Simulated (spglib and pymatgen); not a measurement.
LiNO3 structure problem

An unreduced description of a crystal follows.

```
CELL_PARAMETERS angstrom
      0.00000    -2.68757     4.94517
      4.65500    -2.68757     4.94517
      2.32750     1.34378     4.94517
ATOMIC_POSITIONS crystal
  Li 0.42754 0.39461 0.04072
  Li 0.42754 0.89461 0.04072
  N  0.92754 0.64461 0.54072
  N  0.92754 0.14461 0.54072
  O  0.92754 0.87438 0.81095
  O  0.19777 0.37438 0.54072
  O  0.19777 0.14461 0.27049
  O  0.65731 0.64461 0.81095
  O  0.65731 0.41484 0.54072
  O  0.92754 0.91484 0.27049
```

Task: Find the space group, the conventional cell and the occupied Wyckoff positions.

Result: Trigonal, point group -3m, Pearson symbol hR10; the primitive cell holds 10 atoms. Sites, in one of the equivalent choices of origin:

Space group R-3c, hexagonal axes (No. 167); a = b = 4.655 Å, c = 14.836 Å, α = β = 90.00°, γ = 120.00°

```json
[
 {"atom": "Li", "site": "6b", "symmetry": "-3.", "x": "0.0000", "y": "0.0000", "z": "0.0000"},
 {"atom": "N", "site": "6a", "symmetry": "32", "x": "0.0000", "y": "0.0000", "z": "0.2500"},
 {"atom": "O", "site": "18e", "symmetry": ".2", "x": "0.2702", "y": "0.2702", "z": "0.7500"}
]
```

Structure: Materials Project mp-8180, relaxed with DFT. By spglib and pymatgen, symprec 0.01 Å.
